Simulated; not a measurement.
# S on Cu(110): change of the work function, part 3 of 4

Wanted: Δφ(θ) for S/Cu(110), starting from the hollow site.

Plane-wave DFT, PBE, built-in PAW.

So far, work function, upper face (eV): step 2 (the clean slab) 4.43; step 3 (37 atoms, coverage 0.111 ML, cell 3x3) 4.63.

### 4. Adsorbate added, k-mesh 6×6×1, coverage 0.25 ML

System of this step: Cu16S (S/Cu(110)). The cell holds 17 atoms: 16 Cu and 1 S. Cell: a = 7.220 Å, b = 5.105 Å, c = 22.830 Å, α = 90.0°, β = 90.0°, γ = 90.0°. Vacuum lies along c.

Another coverage, to see how the dipoles act on each other as their distance changes.

Contents of input.yaml:

```yaml
crystal:
  lattice:
    - [7.22, 0.0, 0.0]
    - [0.0, 5.1053109602, 0.0]
    - [0.0, 0.0, 22.8303821922]
  atoms:
    - { symbol: Cu, position: [0.25, 0.25, 0.3942115346] }
    - { symbol: Cu, position: [0.0, 0.0, 0.4501163255] }
    - { symbol: Cu, position: [0.25, 0.25, 0.5093517742] }
    - { symbol: Cu, position: [0.0, 0.0, 0.5604391874] }
    - { symbol: Cu, position: [0.25, 0.75, 0.3942115346] }
    - { symbol: Cu, position: [0.0, 0.5, 0.4501163255] }
    - { symbol: Cu, position: [0.25, 0.75, 0.5093517742] }
    - { symbol: Cu, position: [0.0, 0.5, 0.5604391874] }
    - { symbol: Cu, position: [0.75, 0.25, 0.3942115346] }
    - { symbol: Cu, position: [0.5, 0.0, 0.4501163255] }
    - { symbol: Cu, position: [0.75, 0.25, 0.5093517742] }
    - { symbol: Cu, position: [0.5, 0.0, 0.5604391874] }
    - { symbol: Cu, position: [0.75, 0.75, 0.3942115346] }
    - { symbol: Cu, position: [0.5, 0.5, 0.4501163255] }
    - { symbol: Cu, position: [0.75, 0.75, 0.5093517742] }
    - { symbol: Cu, position: [0.5, 0.5, 0.5604391874] }
    - { symbol: S, position: [0.25, 0.25, 0.6057884654] }
kpoints:
  mp_grid: { grid: [6, 6, 1] }
hamiltonian:
  xc: pbe
scf:
  occupations: { method: fermi_dirac, width: 0.1 }
  convergence: { dr2_threshold: 1.0e-08 }
efield:
  axis: 3
  dipole_correction: true
  ramp_position: 0.97
  ramp_width: 0.06
relax:
  f_tol: 0.02
  max_steps: 60
  constraints: [{ sites: [0, 1, 4, 5, 8, 9, 12, 13] }]
output:
  dos: { projected: true, e_range: [-8, 4] }
  write_potential: true
  write_density: true
  volumetric_format: npy
  elf: true
```

Command:

```bash
> dft run input.yaml --threads 4 --pin off --max-ram 16384MiB --backend cpu --events-out ev --progress --plain --runs-dir out
```

Numbers of over 12 decimals in the logs are rounded to 6 here.

The program printed:

```text
[...]
Crystal: 17 atoms, lattice volume = 841.536 Å³
Basis set: ecut = 420 eV, 16441 PW (Γ), exchange–correlation on 100×72×320 points (8 copies of the dense FFT grid, shifted against one another)
Bands: 186, of which v1, the nominal top of the filled ones, is band 155 counted from 1 (154 counted from 0)
Symmetry: 4 space group operations
[...]
k-points: 16 of 36
[...]
SCF iter   1: F=—  HF=-106899.088845 eV  |F-HF|=—  |Δ(HF+E_count)|=         —  Δρ=2.42e-3  dr2=1.75e-1  ethr=1.77e-3  p=-0.080 e·Å  D=-1.71e-2 V/Å  ΔV_dip=0.39 eV  dr2_dipole=8.81e-3  V_vac-E_F(+/−)=4.69/4.30 eV  ⟨swp⟩=10.4  Hψ=14882  notcnv=0  defer=146
[...]
SCF iter  13: F=-106899.086943 eV  HF=-106899.086943 eV  |F-HF|=2.03e-8  |Δ(HF+E_count)|=   2.01e-8  Δρ=5.07e-7  dr2=2.38e-9  ethr=3.23e-12  p=-0.083 e·Å  D=-1.78e-2 V/Å  ΔV_dip=0.41 eV  dr2_dipole=3.73e-11  V_vac-E_F(+/−)=4.85/4.44 eV  ⟨swp⟩=7.1  Hψ=19267  notcnv=0
SCF 1 converged in 13 iterations: F = -106899.086943 eV  dr2 = 2.38e-9
[...]
relax step   1: F+E_penalty+E_count = -106899.08694258 eV  Δ(F+E_penalty+E_count) = +0.000e0 eV  max|allowed force component| = 1.284e0 eV/Å  Δτ_max = 0.0000 Å  (13 SCF iters, accepted)
[...]
SCF iter  10: F=-106899.159929 eV  HF=-106899.159929 eV  |F-HF|=5.42e-8  |Δ(HF+E_count)|=   1.82e-8  Δρ=7.80e-7  dr2=3.71e-9  ethr=3.23e-12  p=-0.085 e·Å  D=-1.84e-2 V/Å  ΔV_dip=0.42 eV  dr2_dipole=1.23e-11  V_vac-E_F(+/−)=4.86/4.44 eV  ⟨swp⟩=13.8  Hψ=21481  notcnv=0
SCF 2 converged in 10 iterations: F = -106899.159929 eV  dr2 = 3.71e-9
relax step   2: F+E_penalty+E_count = -106899.15992942 eV  Δ(F+E_penalty+E_count) = -7.299e-2 eV  max|allowed force component| = 9.124e-1 eV/Å  Δτ_max = 0.0329 Å  (10 SCF iters, accepted)
SCF iter   1: F=—  HF=-106899.319348 eV  |F-HF|=—  |Δ(HF+E_count)|=         —  Δρ=5.63e-3  dr2=1.39e-1  ethr=4.67e-4  p=-0.085 e·Å  D=-1.84e-2 V/Å  ΔV_dip=0.42 eV  dr2_dipole=3.42e-4  V_vac-E_F(+/−)=4.84/4.42 eV  ⟨swp⟩=4.6  Hψ=8940  notcnv=0  defer=263
[...]
SCF iter  12: F=-106899.258271 eV  HF=-106899.258271 eV  |F-HF|=3.43e-8  |Δ(HF+E_count)|=   4.64e-8  Δρ=7.37e-7  dr2=4.96e-9  ethr=3.23e-12  p=-0.089 e·Å  D=-1.91e-2 V/Å  ΔV_dip=0.44 eV  dr2_dipole=1.07e-10  V_vac-E_F(+/−)=4.85/4.41 eV  ⟨swp⟩=14.3  Hψ=21927  notcnv=0
SCF 3 converged in 12 iterations: F = -106899.258271 eV  dr2 = 4.96e-9
relax step   3: F+E_penalty+E_count = -106899.25827090 eV  Δ(F+E_penalty+E_count) = -9.834e-2 eV  max|allowed force component| = 2.014e-1 eV/Å  Δτ_max = 0.1218 Å  (12 SCF iters, accepted)
[...]
relax step   4: F+E_penalty+E_count = -106899.26478709 eV  Δ(F+E_penalty+E_count) = -6.516e-3 eV  max|allowed force component| = 2.135e-2 eV/Å  Δτ_max = 0.0454 Å  (10 SCF iters, accepted)
SCF iter   1: F=—  HF=-106899.265372 eV  |F-HF|=—  |Δ(HF+E_count)|=         —  Δρ=2.34e-4  dr2=2.46e-4  ethr=6.38e-7  p=-0.094 e·Å  D=-2.02e-2 V/Å  ΔV_dip=0.46 eV  dr2_dipole=1.54e-6  V_vac-E_F(+/−)=4.88/4.42 eV  ⟨swp⟩=2.9  Hψ=6227  notcnv=0  defer=179
[...]
SCF iter   8: F=-106899.264938 eV  HF=-106899.264938 eV  |F-HF|=1.65e-8  |Δ(HF+E_count)|=   6.33e-8  Δρ=1.02e-6  dr2=6.31e-9  ethr=3.23e-12  p=-0.095 e·Å  D=-2.03e-2 V/Å  ΔV_dip=0.46 eV  dr2_dipole=9.57e-11  V_vac-E_F(+/−)=4.88/4.42 eV  ⟨swp⟩=11.3  Hψ=19765  notcnv=0
SCF 5 converged in 8 iterations: F = -106899.264938 eV  dr2 = 6.31e-9
relax step   5: F+E_penalty+E_count = -106899.26493818 eV  Δ(F+E_penalty+E_count) = -1.511e-4 eV  max|allowed force component| = 1.091e-3 eV/Å  Δτ_max = 0.0041 Å  (8 SCF iters, accepted)
[...]
SCF converged after 8 iterations
Free energy (F): -106899.264938 eV
[...]
Internal energy: -106899.090241 eV  (E = F + TS)
E sigma→0 (E₀):  -106899.177590 eV
Entropy (-TS):   -0.174697 eV (-10.276 meV/atom)
Fermi energy:    0.457049 eV
Dipole field:    D = -0.020352 V/Å  (p = -0.094650 e·Å, saw-weighted, corrected)
Work function:   Φ+ = 4.8823 eV   Φ− = 4.4177 eV
[...]
--- Forces (eV/Å), atoms counted from 1 ---
  atom   1  Cu     0.00000000     0.00000000     0.30582423
  atom   2  Cu    -0.29775371    -0.10852611    -0.32947677
  atom   3  Cu     0.00000000     0.00000000    -0.00083633
  atom   4  Cu     0.00023463     0.00015790     0.00047765
  atom   5  Cu     0.00000000     0.00000000     0.18487131
  atom   6  Cu    -0.29775371     0.10852611    -0.32947677
  atom   7  Cu     0.00000000     0.00000000     0.00031451
  atom   8  Cu     0.00023463    -0.00015790     0.00047765
  atom   9  Cu     0.00000000     0.00000000     0.45315735
  atom  10  Cu     0.29775371    -0.10852611    -0.32947677
  atom  11  Cu     0.00000000     0.00000000    -0.00055009
  atom  12  Cu    -0.00023463     0.00015790     0.00047765
  atom  13  Cu     0.00000000     0.00000000     0.37424348
  atom  14  Cu     0.29775371     0.10852611    -0.32947677
  atom  15  Cu     0.00000000     0.00000000    -0.00109089
  atom  16  Cu    -0.00023463    -0.00015790     0.00047765
  atom  17  S      0.00000000     0.00000000     0.00010997
  max |Σ_I F_I| component: 4.70e-5 eV/Å
--- Band table (eV; the first three rows and the last of 16) ---
  k-point 0: bands = [... 151 lower, -0.6489, -0.3063, 0.0589, 0.4099, 0.5862, 1.0016, 1.2499, 1.4298, ... 27 higher]
  k-point 1: bands = [... 151 lower, -0.6845, -0.4841, 0.0858, 0.1291, 0.2932, 0.8713, 1.0330, 1.5518, ... 27 higher]
  k-point 2: bands = [... 151 lower, -0.5646, -0.5242, -0.1673, 0.1793, 0.3188, 0.6783, 0.9656, 1.9407, ... 27 higher]
  k-point 15: bands = [... 151 lower, -0.7811, -0.5063, 0.0949, 0.1847, 0.9679, 1.7654, 2.1036, 2.1531, ... 27 higher]
--- Relaxed structure (5 steps of the walk, 5 accepted, 0 SCFs on fresh bases) ---
  F+E_penalty+E_count = -106899.26493818 eV   max|allowed force component| = 1.091e-3 eV/Å
  atoms:
    - { symbol: Cu, position: [0.25, 0.25, 0.394212] }
    - { symbol: Cu, position: [0.0, 0.0, 0.450116] }
    - { symbol: Cu, position: [0.25, 0.25, 0.502661] }
    - { symbol: Cu, position: [0.011489, -0.000370507, 0.562565] }
    - { symbol: Cu, position: [0.25, 0.750000, 0.394212] }
    - { symbol: Cu, position: [0.0, 0.5, 0.450116] }
    - { symbol: Cu, position: [0.25, 0.750000, 0.504177] }
    - { symbol: Cu, position: [0.011489, 0.500371, 0.562565] }
    - { symbol: Cu, position: [0.750000, 0.25, 0.394212] }
    - { symbol: Cu, position: [0.5, 0.0, 0.450116] }
    - { symbol: Cu, position: [0.750000, 0.25, 0.510170] }
    - { symbol: Cu, position: [0.488511, -0.000370507, 0.562565] }
    - { symbol: Cu, position: [0.750000, 0.750000, 0.394212] }
    - { symbol: Cu, position: [0.5, 0.5, 0.450116] }
    - { symbol: Cu, position: [0.750000, 0.750000, 0.515535] }
    - { symbol: Cu, position: [0.488511, 0.500371, 0.562565] }
    - { symbol: S, position: [0.25, 0.25, 0.608027] }
```

Wall time 9.4 min (4 threads of Arm Neoverse V1, shared host); peak memory 4.4 GiB; 37 min of CPU time.

The steps of the relaxation:

```
step  energy less that of the first step (eV)  largest force component (eV/Å)
   1                                   0.0000                          1.2840
   2                                  -0.0730                          0.9124
   3                                  -0.1713                          0.2014
   4                                  -0.1778                          0.0213
   5                                  -0.1780                          0.0011
```

Forces are held to the 4 operations that the run works with; a distortion that breaks them can't arise in this run.

The atoms that moved most (Å):

```
atom      dx      dy      dz  length
 Cu3   0.000   0.000  -0.153   0.153
Cu15   0.000   0.000   0.141   0.141
 Cu7   0.000   0.000  -0.118   0.118
 Cu8   0.083   0.002   0.049   0.096
 Cu4   0.083  -0.002   0.049   0.096
Cu12  -0.083  -0.002   0.049   0.096
Cu16  -0.083   0.002   0.049   0.096
 S17   0.000   0.000   0.051   0.051
```

The relaxed structure:

```xyz
17
Lattice="7.2200 0.0000 0.0000 0.0000 5.1053 0.0000 0.0000 0.0000 22.8304" Properties=species:S:1:pos:R:3
Cu    1.8050    1.2763    9.0000
Cu    0.0000    0.0000   10.2763
Cu    1.8050    1.2763   11.4759
Cu    0.0830   -0.0019   12.8436
Cu    1.8050    3.8290    9.0000
Cu    0.0000    2.5527   10.2763
Cu    1.8050    3.8290   11.5105
Cu    0.0830    2.5545   12.8436
Cu    5.4150    1.2763    9.0000
Cu    3.6100    0.0000   10.2763
Cu    5.4150    1.2763   11.6474
Cu    3.5270   -0.0019   12.8436
Cu    5.4150    3.8290    9.0000
Cu    3.6100    2.5527   10.2763
Cu    5.4150    3.8290   11.7699
Cu    3.5270    2.5545   12.8436
S     1.8050    1.2763   13.8815
```

This step gave:

| Property | Result |
| --- | --- |
| energy at zero smearing | -106899.1776 eV |
| work function, upper face | 4.882 eV |
| work function, lower face | 4.418 eV |
| dipole along the normal | -0.09465 e·Å |
| step between the vacuum levels | 0.4646 eV |

The density of states has structure finer than the step of the table below, so its rows give means over 0.25 eV, whole bins alone (the curve runs from -8 to 1.98 eV). Peaks (eV: height): -2.950: 73.1, -2.800: 72.8, -2.560: 72.9, -2.260: 73.5, -2.050: 79.0, -1.860: 92.9, -1.650: 102.

Density of states against energy, zero at the Fermi level; means over each step:

```
energy (eV)  density of states (states/eV a cell)
      -7.75                                  1.77
      -7.50                                  1.73
      -7.25                                  1.77
      -7.00                                  1.93
      -6.75                                  2.05
      -6.50                                  2.49
      -6.25                                  1.72
      -6.00                                  2.12
      -5.75                                  6.91
      -5.50                                  3.09
      -5.25                                  9.56
      -5.00                                  7.81
      -4.75                                  9.56
      -4.50                                  13.9
      -4.25                                  20.2
      -4.00                                  24.1
      -3.75                                  27.9
      -3.50                                  41.0
      -3.25                                  41.4
      -3.00                                  56.9
      -2.75                                  57.7
      -2.50                                  55.6
      -2.25                                  58.2
      -2.00                                  63.0
      -1.75                                  86.3
      -1.50                                  68.3
      -1.25                                  11.8
      -1.00                                  11.7
      -0.75                                  3.39
      -0.50                                  6.94
      -0.25                                  7.64
       0.00                                  5.01
       0.25                                  5.00
       0.50                                  5.72
       0.75                                  6.51
       1.00                                  4.99
       1.25                                  3.93
       1.50                                  4.88
       1.75                                  7.23
```

Projected DOS per atom over height of the atomic layer and energy from the Fermi level. Layers: Cu4 Cu4 Cu4 Cu4 S from below.

Ten even steps from '_' (0.0 states/eV) to '@' (5.9 states/eV), each cell a mean:
```
__________
__________
__________
__________
__________
________..
________..
%%==----..
@@++**@@__
**++++**__
******##__
--++====__
..==--::__
__----....
__....__..
________::
________..
__________
__________
__________
__________
__________
```
Columns: height of the atomic layer (Å) from 9 to 13.9 (not evenly spaced); rows upwards: energy from the Fermi level (eV) from -7.96 to 1.95.

ELF in the ca plane at fractional y = 0.250, with atoms of Cu and S within 0.2 Å of it. It is the smooth field of the valence electrons, not physical close to the nuclei.

Ten even steps from '0' (0.00) to '9' (0.90), each cell a mean:
```
00000001122322222222222210000000000000000000
00000011111223222122222110000000000000000000
00000111112222221222222110000000000000000000
00000111245322213542222100000000000000000000
00000111269522124962122100000000000000000000
00000111245322213542222100000000000000000000
00000111112222221222222110000000000000000000
00000011112223222122222110000000000000000000
00000001122322222222222210000000000000000000
00000001122322222222222222100000000000000000
00000001112232222222223455421000000000000000
00000011111223321112347888753100000000000000
00000011123222222321378789975200000000000000
00000011258422226831486139986310000000000000
00000011258422226841486139986310000000000000
00000011123222222321378789975200000000000000
00000011111223321112247888753100000000000000
00000001112232222222223455421000000000000000
00000001122322222222222221100000000000000000
```
Columns run along c (16.0 Å, from fractional 0.23 to 0.94 of the cell), rows up along a (7.2 Å). Atoms in or near the plane, at fractional coordinates: Cu at (0.39, 0.25), Cu at (0.50, 0.25), Cu at (0.39, 0.75), Cu at (0.51, 0.75), S at (0.61, 0.25).

Valence density in the ca plane at fractional y = 0.250, with atoms of Cu and S within 0.2 Å of it. It is the smooth field of the valence electrons, not physical close to the nuclei.

Values in e/Å³, 10 rows by 16 columns, each cell a mean:
```
 0  0  0  0  0  0  0  0  0  0  0  0  0  0  0  0
 0  0  0  4  1  1  5  0  0  0  0  0  0  0  0  0
 0  0  0 22  5  1 25  1  0  0  0  0  0  0  0  0
 0  0  0  1  1  0  1  0  0  0  0  0  0  0  0  0
 0  0  0  0  0  0  0  0  0  0  0  0  0  0  0  0
 0  0  0  0  0  0  0  0  0  0  0  0  0  0  0  0
 0  0  0  4  1  1  4  0  1  0  0  0  0  0  0  0
 0  0  0 22  5  4 23  1  1  1  0  0  0  0  0  0
 0  0  0  1  1  1  1  0  1  0  0  0  0  0  0  0
 0  0  0  0  0  0  0  0  0  0  0  0  0  0  0  0
```
Columns run along c (16.0 Å, from fractional 0.23 to 0.94 of the cell), rows up along a (7.2 Å). Atoms in or near the plane, at fractional coordinates: Cu at (0.39, 0.25), Cu at (0.50, 0.25), Cu at (0.39, 0.75), Cu at (0.51, 0.75), S at (0.61, 0.25).

Electrostatic potential energy in the ca plane at fractional y = 0.250, with atoms of Cu and S within 0.2 Å of it. With pseudopotentials it is smooth inside the atoms' cores, unlike the true potential.

Ten even steps from '0' (-45 eV) to '9' (5 eV), each cell a mean:
```
99999999999999999999999999999999999999999999
99999999998999999889999999999999999999999999
99999999854689986457999999999999999999999999
99999998400168861004899999999999999999999999
99999998300058850002899999999999999999999999
99999998400168861004899999999999999999999999
99999999854689986457999999999999999999999999
99999999998999999889999999999999999999999999
99999999999999999999999999999999999999999999
99999999999998899999889999999999999999999999
99999999999999999999889999999999999999999999
99999999877899987788988778999999999999999999
99999998621379862147884225899999999999999999
99999998300058720005861222799999999999999999
99999998300058720005861222799999999999999999
99999998621379862147884225899999999999999999
99999999887899987788988778999999999999999999
99999999999999999999889999999999999999999999
99999999999998899999889999999999999999999999
```
Columns run along c (16.0 Å, from fractional 0.23 to 0.94 of the cell; values clipped at the 3rd and 97th percentile), rows up along a (7.2 Å). Atoms in or near the plane, at fractional coordinates: Cu at (0.39, 0.25), Cu at (0.50, 0.25), Cu at (0.39, 0.75), Cu at (0.51, 0.75), S at (0.61, 0.25).

The relaxation took 5 steps and lowered the energy by 0.18 eV; the largest force on the free atoms ends at 0.0011 eV/Å.

By hand: a sheet of dipoles makes a step −p/(ε₀A) in the electron's potential. With e/ε₀ = 180.95 V·Å, p = -0.09465 e·Å and A = 36.86 Å², that is −180.95 × (-0.09465) / 36.86 = +0.465 eV, and the two vacuum levels of the run differ by +0.465 eV.

The covered face has 4.88 eV, +0.45 eV against the clean one; the bare back face has moved by -0.01 eV, a measure of how thin the slab is.

### 5. Adsorbate added, k-mesh 6×6×1, coverage 0.5 ML

System of this step: Cu8S (S/Cu(110)). The cell holds 18 atoms: 16 Cu and 2 S. Its edges and angles: a = 7.220 Å, b = 5.105 Å, c = 22.830 Å, α = 90.0°, β = 90.0°, γ = 90.0°. Vacuum lies along c.

Another coverage, to see how the dipoles act on each other as their distance changes.

Changes to input.yaml since step 4:

```diff
@@ -23,2 +23,3 @@
     - { symbol: S, position: [0.25, 0.25, 0.6057884654] }
+    - { symbol: S, position: [0.75, 0.25, 0.6057884654] }
 kpoints:
```

The program printed:

```text
[...]
Crystal: 18 atoms, lattice volume = 841.536 Å³
Basis set: ecut = 420 eV, 16441 PW (Γ), exchange–correlation on 100×72×320 points (8 copies of the dense FFT grid, shifted against one another)
Bands: 190, of which v1, the nominal top of the filled ones, is band 158 counted from 1 (157 counted from 0)
Symmetry: 8 space group operations
[...]
- { symbol: Cu, position: [0, 0.502427, 0.564356] }
[...]
- { symbol: Cu, position: [0.750000, 0.750000, 0.394212] }
    - { symbol: Cu, position: [0.5, 0.5, 0.450116] }
    - { symbol: Cu, position: [0.750000, 0.750000, 0.508646] }
    - { symbol: Cu, position: [0.5, 0.502427, 0.564356] }
    - { symbol: S, position: [0.25, 0.25, 0.604795] }
    - { symbol: S, position: [0.750000, 0.25, 0.604795] }
[key lines of the parts left out:]
SCF converged after 8 iterations
Free energy (F): -107802.565260 eV
Fermi energy:    0.628639 eV
Dipole field:    D = -0.037605 V/Å  (p = -0.174887 e·Å, saw-weighted, corrected)
Work function:   Φ+ = 5.1855 eV   Φ− = 4.3269 eV
```

Elapsed: 8.9 min, on 4 threads; peak memory 4.5 GiB.

Relaxation path:

```
step  energy less that of the first step (eV)  largest force component (eV/Å)
   1                                   0.0000                          1.2347
   2                                  -0.1198                          0.8750
   3                                  -0.2392                          0.2848
   4                                  -0.2494                          0.0532
   5                                  -0.2499                          0.0025
```

The run keeps the 8 symmetry operations that it works with, so distortions that break them were not tested.

The atoms that moved most (Å):

```
atom     dx      dy      dz  length
 Cu3  0.000   0.000  -0.128   0.128
Cu11  0.000   0.000  -0.128   0.128
 Cu8  0.000   0.012   0.089   0.090
 Cu4  0.000  -0.012   0.089   0.090
Cu12  0.000  -0.012   0.089   0.090
Cu16  0.000   0.012   0.089   0.090
 S18  0.000   0.000  -0.023   0.023
 S17  0.000   0.000  -0.023   0.023
```

Final coordinates:

```
Cu S
1.0
     7.22000    0.00000    0.00000
     0.00000    5.10531    0.00000
     0.00000    0.00000   22.83038
Cu S
16 2
Cartesian
  1.8050 1.2763 9.0000
  0.0000 0.0000 10.2763
  1.8050 1.2763 11.5004
  0.0000 -0.0124 12.8845
  1.8050 3.8290 9.0000
  0.0000 2.5527 10.2763
  1.8050 3.8290 11.6126
  0.0000 2.5650 12.8845
  5.4150 1.2763 9.0000
  3.6100 0.0000 10.2763
  5.4150 1.2763 11.5004
  3.6100 -0.0124 12.8845
  5.4150 3.8290 9.0000
  3.6100 2.5527 10.2763
  5.4150 3.8290 11.6126
  3.6100 2.5650 12.8845
  1.8050 1.2763 13.8077
  5.4150 1.2763 13.8077
```

The relaxation took 5 steps and lowered the energy by 0.25 eV; the largest force on the free atoms ends at 0.0025 eV/Å.

The covered face has 5.19 eV, +0.75 eV against the clean one; the bare back face has moved by -0.10 eV, a measure of how thin the slab is.

(Part 3 of 4 ends here.)

[Logs are printed without paths, hosts, clocks, repeated set-up lines and the standing remarks that a program may print on its own settings, such as how far it seeks lower states.]

[Hosts, paths, dates, database ids (printed as entryN), source tags and the programs' standing remarks are cut or masked in the printed files.]

[Maps of the electrostatic potential energy from the program leave out the sawtooth potential of an applied field or a dipole correction, so their vacuum need not be flat; planar profiles and work functions include it.]

[The density of states shown here was stored with 400 of the rows of the run's finer table, so its peaks can read low, often by over a quarter, or be missed, and its means over a window can be off by a tenth or more.]
